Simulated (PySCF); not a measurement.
Gas-phase reaction: C2HF5 + 3 HF ⇌ 3 F2 + CH3CHF2

Computed with PySCF and rigid-rotor harmonic-oscillator thermochemistry at 1 bar. † marks an energy on the PBE0/def2-TZVP geometry and frequencies; other levels use their own. CCSD(T) freezes the core. All species are closed-shell singlets. B3LYP is the form with VWN-RPA correlation. CCSD(T) isn't extrapolated to the basis-set limit.

PBE/def2-SVP gives ΔH°(298 K) = 1292 kJ.

Q: What do PBE0/def2-TZVP, CCSD(T)/def2-SVP†, B3LYP/def2-TZVP† give?

A: PBE0/def2-TZVP: 1403 kJ; CCSD(T)/def2-SVP†: 1384 kJ; B3LYP/def2-TZVP†: 1369 kJ. For scale, ΔH°(298 K) is 1292 kJ at this level, 1406 kJ at ωB97M-V/def2-TZVP†, and runs from 958 to 1545 kJ over the 19 levels computed († marks an energy on the PBE0/def2-TZVP geometry).
